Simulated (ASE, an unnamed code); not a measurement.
MgSe (rock salt), cell Mg32Se32, started from the crystal [in the CHGNet run: it stayed crystalline; mean temperature 310 K (target 300 K); density 4.03 g/cm³, volume +5 % from the start crystal's], 300 K. 6 frames were taken from MD with the machine-learned potential CHGNet 0.3.0 in ASE and computed both with PBE, large-core Se (unnamed code) and with the machine-learned potential CHGNet 0.3.0.

plane-wave cutoff: 420 eV
k-points: Γ only
Fermi-Dirac width: 0.026 eV
spin: not polarised; no spin-orbit coupling

The cell was prepared with CHGNet: settle: 800 steps of 2.0 fs, 300 K, Langevin with a Berendsen-type barostat every 10 steps; hold: 300 steps, 300 K, NVT (Langevin) at the mean cell. A crystal that survives a few picoseconds in a small periodic cell needn't be the stable phase at this temperature. On the run's last frame a denser k-mesh moved the forces by 0.029 eV/Å rms, the static pressure by -0.34 GPa and the free energy by -30 meV/atom, which is about how far such values are converged. Warnings of the run: datasets by core.

Task: How well does the machine-learned potential reproduce the DFT forces, energies and pressure here?

Result: 
- rms force component in DFT = 0.38 eV/Å
- rms force difference, CHGNet less DFT = 0.126 eV/Å
- relative force difference = 33 %
- slope of CHGNet against DFT forces = 0.78
- rms difference of relative energies = 1.6 meV/atom
- spread of DFT energies over the frames = 2.9 meV/atom
- static pressure, CHGNet less DFT = -0.61 GPa
- force difference by element = Mg 0.154, Se 0.091 eV/Å
Forces are off by 33 % of their rms size. The potential was trained on another code's PBE and PBE+U relaxation paths of database crystals (MPtrj), so part of the difference is that of settings: a denser k-mesh moves the DFT forces of one frame by 0.029 eV/Å rms and its pressure by -0.34 GPa.
